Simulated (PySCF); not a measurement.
Gas-phase reaction: H2SiNH + 2 H ⇌ H3SiNH2

Computed with PySCF (xtb for GFN2) and rigid-rotor harmonic-oscillator thermochemistry at 1 bar. † marks an energy on the PBE0/def2-TZVP geometry and frequencies; other levels use their own. MP2 and CCSD(T) freeze the core. Open shells (unrestricted): H (multiplicity 2); the rest are closed-shell singlets. GFN2 has no spin-polarisation term. H2SiNH, H3SiNH2: computed as isolated molecules; such fragments, hydroxides, amides, oligomers or adducts are transient or little studied in the gas. MP2 isn't extrapolated to the basis-set limit; its ΔH°(298 K) is -605.3 kJ in def2-SVP and -622.1 kJ in def2-TZVPP. CCSD(T) isn't extrapolated to the basis-set limit; its ΔH°(298 K) is -625.5 kJ in def2-SVP and -644.1 kJ in def2-TZVPP. The harmonic model lacks anharmonicity and excited electronic states, which grow with temperature; levels with a mode under 35 cm⁻¹ are left out. Internal rotation in H3SiNH2 is treated as a harmonic vibration of one conformer, which makes the entropy rough.

```csv
level,"ΔE electronic, kJ","ΔH°(298 K), kJ","ΔS°(298 K), J/K","ΔG°(2000 K), kJ"
BLYP/def2-TZVP†,-659,-614,-211,-158
CCSD(T)/def2-TZVPP†,-689,-644,-211,-188
GFN2-xTB,-671,-630,-215,-169
M06-2X/def2-TZVP†,-695,-651,-211,-195
MP2/def2-TZVPP†,-667,-622,-211,-166
PBE0/def2-SVP†,-687,-643,-211,-187
PBE0/def2-TZVP,-684,-640,-211,-184
LDA/def2-TZVP†,-726,-682,-211,-226
ωB97M-V/def2-TZVP†,-695,-650,-211,-195
```
ΔH° is lowest at LDA/def2-TZVP† and highest at BLYP/def2-TZVP†. No reference value is set beside these.
